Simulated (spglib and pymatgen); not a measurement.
This cell was written in a non-standard basis with a shifted origin.

```
CsTlCl3
1.0
   -5.58580    -5.58580   -11.17159
    0.00000     0.00000    11.17159
    0.00000     5.58580     5.58580
Cl Cs Tl
6 2 2
Cartesian
 -1.99245   2.21159   2.32274
 -4.59879  -0.76788  -3.26305
 -4.97192  -0.76788   2.32274
 -1.99245  -0.76788  -0.65672
 -1.99245   1.83845   7.90854
 -1.99245  -0.76788   5.30221
 -4.78535  -3.56078  -6.05595
 -4.78535  -3.56078  -0.47016
 -1.99245  -0.76788   7.90854
 -1.99245  -0.76788   2.32274
```

Question: What is the symmetry of this crystal? Give space group, standard cell and sites.

Answer: Cubic, point group m-3m, Pearson symbol cF40; the primitive cell holds 10 atoms. Sites, in one of the equivalent choices of origin:

Space group Fm-3m (No. 225); a = b = c = 11.172 Å, α = β = γ = 90.00°

| atom | site | symmetry | x | y | z |
|---|---|---|---|---|---|
| Cs | 8c | -43m | 0.2500 | 0.2500 | 0.2500 |
| Tl | 4b | m-3m | 0.5000 | 0.5000 | 0.5000 |
| Tl | 4a | m-3m | 0.0000 | 0.0000 | 0.0000 |
| Cl | 24e | 4m.m | 0.0000 | 0.0000 | 0.2333 |

Coordinates from mp-1112176 of the Materials Project (computed, not measured). By spglib and pymatgen, symprec 0.01 Å.
